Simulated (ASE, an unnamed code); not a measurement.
# Forces and charges in random rock-salt alloy of NbC and TiC (64 atoms)

What does DFT give for random rock-salt alloy of NbC and TiC (64 atoms) as built?

Method: Kohn-Sham DFT, r2SCAN, PAW (set soft_2), plane waves, in the unnamed code.

## (1) Starting point

The cell holds 64 atoms: 24 Nb, 32 C and 8 Ti. Its edges and angles: a = 8.869 Å, b = 8.869 Å, c = 8.869 Å, α = 90.0°, β = 90.0°, γ = 90.0°. It derives from NbC (rock-salt) and TiC, repeated 2×2×2. Rock-salt NbC, 2 x 2 x 2 conventional cells, 8 of 32 Nb sites given to Ti at random (x = 0.250), lattice by Vegard's rule (a = 4.434 Å); not relaxed, displaced by a Gaussian of 0.02 Å.

What the set-up can't give: The host structure and its lattice constant were typed by rule, without a check against the phase diagram.

## (2) Plane-wave single point

One self-consistent run at the given positions yields energy and forces.

input.yaml

```yaml
crystal:
  lattice:
    - [8.869, 0.0, 0.0]
    - [0.0, 8.869, 0.0]
    - [0.0, 0.0, 8.869]
  atoms:
    - { symbol: Nb, position: [0.00198, 0.99925, 0.00135] }
    - { symbol: C, position: [0.2523, 0.00283, 0.999] }
    - { symbol: Nb, position: [0.99948, 0.25151, 0.2509] }
    - { symbol: C, position: [0.25246, 0.25115, 0.253] }
    - { symbol: Nb, position: [0.24845, 0.00359, 0.24898] }
    - { symbol: C, position: [0.00266, 0.00275, 0.24678] }
    - { symbol: Nb, position: [0.24732, 0.25408, 0.99804] }
    - { symbol: C, position: [0.00019, 0.25345, 0.99863] }
    - { symbol: Nb, position: [0.99906, 0.99993, 0.49986] }
    - { symbol: C, position: [0.25242, 0.00217, 0.49773] }
    - { symbol: Nb, position: [0.99944, 0.25379, 0.75141] }
    - { symbol: C, position: [0.25123, 0.25202, 0.75188] }
    - { symbol: Nb, position: [0.25188, 0.9971, 0.75044] }
    - { symbol: C, position: [0.99955, 0.00442, 0.7492] }
    - { symbol: Nb, position: [0.25131, 0.25076, 0.49709] }
    - { symbol: C, position: [0.99953, 0.24405, 0.49992] }
    - { symbol: Nb, position: [0.00307, 0.50025, 0.99635] }
    - { symbol: C, position: [0.25132, 0.49901, 0.99667] }
    - { symbol: Nb, position: [0.99525, 0.75289, 0.24905] }
    - { symbol: C, position: [0.24918, 0.74922, 0.25142] }
    - { symbol: Nb, position: [0.25228, 0.50181, 0.24901] }
    - { symbol: C, position: [0.00187, 0.50385, 0.25168] }
    - { symbol: Nb, position: [0.25088, 0.75171, 0.99921] }
    - { symbol: C, position: [0.002, 0.74946, 0.99929] }
    - { symbol: Nb, position: [0.00415, 0.49871, 0.50005] }
    - { symbol: C, position: [0.24572, 0.49909, 0.499] }
    - { symbol: Ti, position: [0.00392, 0.75316, 0.74731] }
    - { symbol: C, position: [0.24863, 0.75022, 0.74831] }
    - { symbol: Nb, position: [0.24832, 0.50049, 0.74831] }
    - { symbol: C, position: [0.00461, 0.50143, 0.74446] }
    - { symbol: Nb, position: [0.25009, 0.75053, 0.50082] }
    - { symbol: C, position: [0.99636, 0.75155, 0.50041] }
    - { symbol: Nb, position: [0.50317, 0.99721, 0.9997] }
    - { symbol: C, position: [0.7508, 0.99705, 0.99744] }
    - { symbol: Ti, position: [0.50091, 0.2454, 0.2496] }
    - { symbol: C, position: [0.74712, 0.24814, 0.25008] }
    - { symbol: Nb, position: [0.74715, 0.00106, 0.24907] }
    - { symbol: C, position: [0.49753, 0.00293, 0.24783] }
    - { symbol: Nb, position: [0.75157, 0.24957, 0.99909] }
    - { symbol: C, position: [0.49923, 0.24516, 0.00159] }
    - { symbol: Ti, position: [0.4997, 0.00136, 0.49723] }
    - { symbol: C, position: [0.74892, 0.00269, 0.50029] }
    - { symbol: Nb, position: [0.49857, 0.25025, 0.74978] }
    - { symbol: C, position: [0.74455, 0.25145, 0.75067] }
    - { symbol: Nb, position: [0.75159, 0.00069, 0.74797] }
    - { symbol: C, position: [0.50091, 0.99731, 0.75153] }
    - { symbol: Ti, position: [0.74943, 0.24701, 0.50073] }
    - { symbol: C, position: [0.49981, 0.25284, 0.49833] }
    - { symbol: Nb, position: [0.50256, 0.50026, 0.00276] }
    - { symbol: C, position: [0.74799, 0.50167, 0.00037] }
    - { symbol: Ti, position: [0.50014, 0.74809, 0.2502] }
    - { symbol: C, position: [0.75039, 0.75163, 0.25294] }
    - { symbol: Nb, position: [0.75193, 0.49919, 0.25096] }
    - { symbol: C, position: [0.50391, 0.49549, 0.24802] }
    - { symbol: Ti, position: [0.75154, 0.74902, 0.0025] }
    - { symbol: C, position: [0.49747, 0.74642, 0.0022] }
    - { symbol: Nb, position: [0.49883, 0.50006, 0.49944] }
    - { symbol: C, position: [0.74935, 0.50038, 0.50419] }
    - { symbol: Ti, position: [0.49671, 0.74877, 0.75087] }
    - { symbol: C, position: [0.75344, 0.74983, 0.75155] }
    - { symbol: Ti, position: [0.75097, 0.49884, 0.75093] }
    - { symbol: C, position: [0.50068, 0.50038, 0.749] }
    - { symbol: Nb, position: [0.74997, 0.75791, 0.49975] }
    - { symbol: C, position: [0.50022, 0.74924, 0.50378] }
kpoints:
  mp_grid: { grid: [2, 2, 2] }
hamiltonian:
  xc: r2scan
scf:
  occupations: { method: gaussian, width: 0.025 }
output:
  forces: true
  stress: true
  populations: true
  dos:
    method: { smearing: { sigma: 0.08 } }
    de: 0.1
    projected: { site_lists: { C: [C], Nb: [Nb], Ti: [Ti] } }
  eigenvalues: true
  write_density: true
  write_potential: true
  volumetric_format: npy
```

On the command line:

```sh
> dft run input.yaml --threads 8 --pin off --max-ram 15872MiB --backend cpu --events-out ev --progress --plain --runs-dir out
```

Log:

```text
Engine: dft, aarch64-unknown-linux-gnu
Pseudopotentials: kind: paw
Pseudopotential: Nb, paw, valence charge 13, recommended cutoff 500 eV (meta_gga), Nb.paw
Pseudopotential: C, paw, valence charge 4, recommended cutoff 500 eV (meta_gga), C.paw
Pseudopotential: Ti, paw, valence charge 12, recommended cutoff 500 eV (meta_gga), Ti.paw
[... 6 lines on functional and potentials left out ...]
Crystal: 64 atoms, lattice volume = 697.628 Å³
Basis set: ecut = 500 eV, 17773 PW (Γ), exchange–correlation on 288×288×288 points (64 copies of the dense FFT grid, shifted against one another)
Bands: 332, of which v1, the nominal top of the filled ones, is band 268 counted from 1 (267 counted from 0)
Symmetry: 1 space group operations
Space group: P1 (ITA 1), of the structure as read, at distance tolerance 8.9e-5 Å
k-points: 8
[... 10 lines on functional and potentials left out ...]
Initial density: superposition of atomic densities (neutral atoms: chi_scale 0, normalization atom), corrected by the library's trained network
Initial wavefunctions: pseudopotential atomic-orbital guess
Functional: x = r2scan, c = r2scan; τ floored in thin density (d = 2e-4 eV/Å³)
SCF iter   1: F=—  HF=-137659.254556 eV  |F-HF|=—  |Δ(HF+E_count)|=         —  Δρ=1.79e-2  dr2=3.85e0  dr2_τ=5.12e0  ethr=1.77e-3  ⟨swp⟩=5.1  Hψ=9838  notcnv=0  defer=259
preconditioner: auto → Kerker (q_TF=auto, 2.611 Å⁻¹)  [metal: Δε(μ)=0.007 eV  Ē_g=7.814 eV  σ=0.025 eV  W_gap=0.15  n_scr=202 (ndim 8)  ℏωp=23.5 eV  f_vac=0.000  D(μ)=58.21/eV (n_scr^D=738)]
SCF iter   2: F=—  HF=-137659.764734 eV  |F-HF|=—  |Δ(HF+E_count)|=   5.10e-1  Δρ=7.19e-3  dr2=3.14e-1  dr2_τ=9.13e-2  ethr=7.18e-4  ⟨swp⟩=2.0  Hψ=4234  notcnv=0  defer=427
SCF iter   3: F=—  HF=-137659.791445 eV  |F-HF|=—  |Δ(HF+E_count)|=   2.67e-2  Δρ=3.82e-3  dr2=1.04e-1  dr2_τ=8.02e-3  ethr=5.85e-5  ⟨swp⟩=2.8  Hψ=3095  notcnv=0  defer=427
SCF iter   4: F=—  HF=-137659.809090 eV  |F-HF|=—  |Δ(HF+E_count)|=   1.76e-2  Δρ=1.63e-3  dr2=1.27e-2  dr2_τ=1.46e-3  ethr=1.93e-5  ⟨swp⟩=2.0  Hψ=2763  notcnv=0  defer=427
SCF iter   5: F=—  HF=-137659.815810 eV  |F-HF|=—  |Δ(HF+E_count)|=   6.72e-3  Δρ=6.33e-4  dr2=5.79e-3  dr2_τ=3.18e-4  ethr=2.37e-6  ⟨swp⟩=2.0  Hψ=4425  notcnv=0  defer=427
SCF iter   6: F=—  HF=-137659.816272 eV  |F-HF|=—  |Δ(HF+E_count)|=   4.62e-4  Δρ=2.97e-4  dr2=8.60e-4  dr2_τ=4.05e-5  ethr=1.08e-6  ⟨swp⟩=2.0  Hψ=4414  notcnv=0  defer=427
SCF iter   7: F=—  HF=-137659.816687 eV  |F-HF|=—  |Δ(HF+E_count)|=   4.15e-4  Δρ=1.42e-4  dr2=1.89e-4  dr2_τ=1.57e-5  ethr=1.61e-7  ⟨swp⟩=2.0  Hψ=4357  notcnv=0  defer=427
SCF iter   8: F=—  HF=-137659.816755 eV  |F-HF|=—  |Δ(HF+E_count)|=   6.76e-5  Δρ=5.94e-5  dr2=3.71e-5  dr2_τ=2.42e-6  ethr=3.52e-8  ⟨swp⟩=2.0  Hψ=3990  notcnv=0  defer=427
SCF iter   9: F=—  HF=-137659.817976 eV  |F-HF|=—  |Δ(HF+E_count)|=   1.22e-3  Δρ=2.62e-5  dr2=5.19e-6  dr2_τ=3.90e-7  ethr=6.91e-9  ⟨swp⟩=2.0  Hψ=4501  notcnv=0  defer=427
SCF iter  10: F=—  HF=-137659.817979 eV  |F-HF|=—  |Δ(HF+E_count)|=   2.81e-6  Δρ=1.04e-5  dr2=8.36e-7  dr2_τ=9.95e-8  ethr=9.69e-10  ⟨swp⟩=2.0  Hψ=4041  notcnv=0  defer=427
SCF iter  11: F=—  HF=-137659.817980 eV  |F-HF|=—  |Δ(HF+E_count)|=   6.85e-7  Δρ=3.81e-6  dr2=1.59e-7  dr2_τ=1.66e-8  ethr=1.56e-10  ⟨swp⟩=2.0  Hψ=4109  notcnv=0  defer=427
SCF iter  12: F=-137659.817980 eV  HF=-137659.817980 eV  |F-HF|=3.46e-8  |Δ(HF+E_count)|=   2.96e-8  Δρ=2.20e-6  dr2=5.68e-8  dr2_τ=2.84e-9  ethr=1.87e-11  ⟨swp⟩=14.1  Hψ=17129  notcnv=0
SCF 1 converged in 12 iterations: F = -137659.817980 eV  dr2 = 5.68e-8
  greatest PAW one-centre occupation: 1.001 electrons in one spin orbital (limit 2), on the Ti atom at site 34 (counted from 0), in its partial waves of l = 1
SCF converged after 12 iterations
Free energy (F): -137659.817980 eV
Harris-Foulkes:  -137659.817980 eV  (|F-HF|=3.46e-8)
Internal energy: -137659.796066 eV  (E = F + TS)
E sigma→0 (E₀):  -137659.807023 eV
Entropy (-TS):   -0.021914 eV (-0.342 meV/atom)
Fermi energy:    17.980420 eV
--- Per-component energies (eV) ---
  E_band       = -2083.143080
  E_kinetic    = 14536.241131
  E_local      = -22992.590694  (includes V_loc(G=0)·N_el)
  E_nonlocal   = 3681.480994
  E_hartree    = 7625.384764
  E_xc         = -6392.029303
  E_vxc        = -8904.023474  (∫ρ·V_xc dr)
  E_paw        = -85802.326364  (= ΣΔE_a)
  E_vpaw       = -4187.260016  (= ΣTr[D̂ρ^β])
  E_aug_tail   = 0.000947  (compensation charges beyond the density's cutoff)
  E_vtau       = 532.242505  (kinetic-family band-sum trace: ∫τ·v_τ [+ j·A + Jᵃ·Aᵃ] dr)
  E_ewald      = -48308.518788
  E_core_change = -7.438754  (= ΣΔE_core)
  E_smearing   = -0.021914  (= −TS)
  E_closure    = 0.000000  (closes the sum)
  Σ components = -137659.817980   (vs F -137659.817980, Δ=0.00e0)
--- Forces (eV/Å), atoms counted from 1 ---
  atom   1  Nb    -0.32075002     0.58032756    -0.21533511
  atom   2  C      0.01082539    -0.33027150    -0.00348598
  atom   3  Nb     0.09395883    -0.26847028    -0.54673579
  atom   4  C      0.37548464    -0.02735641    -0.37908294
  atom   5  Nb     0.38709419    -0.07127757     0.01158526
  atom   6  C     -0.51820409    -0.32803477     0.53872197
  atom   7  Nb    -0.36505469    -0.34943768     0.79879295
  atom   8  C     -0.18977046    -0.27460391     0.11343660
  atom   9  Nb     0.35329347     0.36546273    -0.39522571
  atom  10  C      0.13603364    -0.20587891     0.24619608
  atom  11  Nb     0.01234346    -0.27534972    -0.04094635
  atom  12  C     -0.03517688    -0.36559667    -0.52434700
  atom  13  Nb    -0.21568532    -0.02280618    -0.08841376
  atom  14  C      0.18164099    -0.81172412    -0.07072263
[...]
atom  63  Nb    -0.43912231    -1.02248659     0.49078527
  atom  64  C     -0.15100300     0.61571291    -0.31746526
  max |Σ_I F_I| component: 6.15e-5 eV/Å
--- Stress (GPa, compression-positive) ---
        4.172260      -0.105155       0.030789
       -0.105155       3.628060       0.028540
        0.030789       0.028540       3.496079
  P = ⅓ Tr σ = 3.7655 GPa (37.655 kbar)
--- Band table (eV; the first three rows and the last of 8) ---
  k-point 0: bands = ["-41.7641", "-41.7606", "-41.7303", "-41.7260", [... 316 levels ...], "20.7332", "20.7449", "20.7591", "20.9034", "20.9299", "20.9385", "20.9700", "21.0074", "21.0176", "21.0305", "21.0485", "21.1149"]
[...]
--- Löwdin populations: 64 sites ---
  site symbol       q [e]
     0     Nb     12.2798
     1      C      4.6860
     2     Nb     12.2944
[...]
63      C      4.7778
  spilling = 0.002937 (of n_electrons = 536.000000)
```

Run time: 81 s. Hardware: 8 threads of Arm Neoverse V2, shared host; peak memory 11 GiB; 11 min of CPU time.

The run gave:

```
free energy                             : -137659.8180 eV
free energy per atom                    : -2150.9347 eV/atom
SCF cycles                              : 12
pressure                                : 3.765 GPa
r.m.s. force component                  : 0.3603 eV/Å
longest force                           : 1.302 eV/Å
Fermi energy                            : 17.98 eV
levels partly filled by over 2 per cent : 18
spilling of the projection              : 0.002937
```

Length of the force by element:

```
element  coordination  atoms  mean length of the force (eV/Å)  spread  least   most
      C           all     32                            0.625   0.225  0.331   1.30
     Nb           all     24                            0.531   0.261  0.132   1.22
     Ti           all      8                            0.523   0.157  0.323  0.780
```

Löwdin charges by element (they lack the spilled electrons, 0.025 e an atom on average):

```
element  coordination  atoms  mean charge (e)  spread   least    most
      C           all     32           -0.730  0.0348  -0.811  -0.666
     Nb           all     24            0.728  0.0097   0.706   0.745
     Ti           all      8            0.933  0.0057   0.924   0.945
```

Charge against the make-up of the first shell:

```
Nb neighbours of C  atoms  mean charge (e)
                 2      1           -0.811
                 3      4           -0.776
                 4     12           -0.745
                 5      8           -0.719
                 6      7           -0.678
```

Density of states as counts of states in windows of 1 eV (from the Fermi level), total and the larger projections:

```
from (eV)  to (eV)  total  Nb d   C p  Ti d   C s
      -18      -15    0.0   0.0   0.0   0.0   0.0
      -15      -14    0.2   0.0   0.0   0.0   0.1
      -14      -13    4.1   0.0   0.1   0.0   1.7
      -13      -12   20.0   4.9   0.3   0.3  10.3
      -12      -11   33.0   7.2   0.4   1.3  20.5
      -11      -10    6.6   0.5   0.1   0.3   5.1
      -10       -8    0.0   0.0   0.0   0.0   0.0
       -8       -7    2.0   0.8   0.8   0.1   0.0
       -7       -6   17.2   6.4   7.7   0.7   0.4
       -6       -5   33.9  11.7  17.3   1.1   0.5
       -5       -4   68.4  26.5  34.1   4.0   1.1
       -4       -3   49.3  17.5  23.5   6.5   0.6
       -3       -2   14.0   3.8   6.5   3.4   0.1
       -2       -1   11.7   3.5   6.7   1.2   0.0
       -1        0   19.6  10.0   6.2   2.8   0.1
        0        1   22.3  11.9   4.3   5.1   0.4
        1        2   40.8  20.2   7.5  11.6   0.6
```

The curve was stored every 0.100 eV, coarse against its broadening of 0.08 eV, so these counts are rough.

The stored curve holds about 280 of the 536 electrons; the rest, give or take the few that broadening carries across the Fermi level, lie in deeper levels below its range.

The levels nearest the highest filled one (over half full), pooled over k-points and spins:

```
level less the highest filled one (eV)  occupation
                               -0.0113        1.48
                               -0.0091        1.40
                                -0.007        1.31
                               -0.0035        1.16
                               -0.0029        1.13
                                     0        1.00
                                 0.003       0.868
                                0.0036       0.844
                                0.0051       0.778
                                0.0135       0.448
                                0.0183       0.302
                                0.0304       0.087
```

Electrostatic potential energy in the ac plane at fractional y = 0.001, with atoms of Nb and C and Ti within 0.2 Å of it. With pseudopotentials it is smooth inside the atoms' cores, unlike the true potential.

Values in eV, 13 rows by 16 columns, each cell a mean:
```
-47 -11  12  -8 -22  10   4 -36 -48 -13  13 -10 -22   9   4 -36
  6  14  15   8   5  13  15   8   5  13  15   8   6  13  15   9
-22  10   2 -39 -51 -13  12 -11 -24   9   3 -39 -49 -12  12 -10
-37   7  -1 -47 -59 -18  11 -19 -35   7   0 -49 -60 -19  10 -21
  8  15  14   2  -3  10  16  13  12  16  14   0  -4   9  16  11
-35  -3  14   3  -6  13  10  -8 -11   4  16   0  -7  13   6 -27
-64 -20  10 -26 -49   4   3 -19 -21  -7  12 -30 -45   4  -4 -55
-17   5  15   9   4  15  13  -1  -5   8  16   9   6  15  10 -11
  5  15  10 -12 -18   5  16  10   7  16  10 -13 -18   4  16  10
-48   3  -5 -56 -65 -20  10 -31 -45   5  -5 -57 -64 -19  11 -25
 -9  12   6 -26 -34  -2  14   0  -6  13   6 -27 -33  -2  15   1
 -7   8  15  11   8  15  14   0  -5   8  16  11   9  15  13  -1
-61 -20  10 -19 -39   6   0 -47 -60 -21  11 -20 -36   6  -1 -49
```
Columns run along a (8.9 Å; values clipped at the 3rd and 97th percentile), rows up along c (8.9 Å). Atoms in or near the plane, at fractional coordinates: Nb at (0.00, 0.00), C at (0.25, 0.00), Nb at (0.25, 0.25), C at (0.00, 0.25), Nb at (0.00, 0.50), C at (0.25, 0.50), Nb at (0.25, 0.75), C at (0.00, 0.75), Nb at (0.50, 0.00), C at (0.75, 0.00), Nb at (0.75, 0.25), C at (0.50, 0.25), Ti at (0.50, 0.50), C at (0.75, 0.50) and more.

(Part 1 of 2 ends here.)

[Logs are printed without paths, hosts, clocks, repeated set-up lines and the standing remarks that a program may print on its own settings, such as how far it seeks lower states.]

[Hosts, paths, dates, database ids (printed as entryN), source tags and the programs' standing remarks are cut or masked in the printed files.]
